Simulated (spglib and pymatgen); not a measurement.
A powder of NdCuTeO is tetragonal.

Simulated powder pattern, Co Kα, λ = 1.79026 Å (kinematic, ideal powder, no thermal factors, no anomalous dispersion; the 18 strongest lines at most, above 1 %, up to 2θ = 90°):

| 2θ (°) | I/Imax (%) |
|---|---|
| 33.56 | 100 |
| 35.76 | 24 |
| 37.50 | 14 |
| 42.03 | 17 |
| 42.35 | 24 |
| 51.47 | 33 |
| 51.97 | 6.8 |
| 56.82 | 6.7 |
| 58.55 | 23 |
| 62.86 | 34 |
| 68.55 | 8.4 |
| 68.97 | 5.2 |
| 75.77 | 11 |
| 76.18 | 4.5 |
| 80.20 | 10 |
| 85.46 | 7.6 |
| 86.72 | 4.7 |
| 88.94 | 6.7 |

**Question.** Index the lines and give the lattice centring and cell parameters.

**Answer.** Centring P, a = b = 4.1229 Å, c = 9.4076 Å, α = β = γ = 90.00°. Lines: 33.56° (102), 35.76° (110), 37.50° (111), 42.03° (103), 42.35° (112), 51.47° (200), 51.97° (104), 56.82° (005), 58.55° (114), 62.86° (212), 68.55° (213), 68.97° (115), 75.77° (220), 76.18° (214), 80.20° (205), 85.46° (302), 86.72° (310), 88.94° (107). The structure behind the pattern has space group P4/nmm, origin choice 1 (No. 129); the lines alone need not fix it.

Structure: Materials Project mp-974307, relaxed with DFT. Worked out with spglib and pymatgen to 0.01 Å.
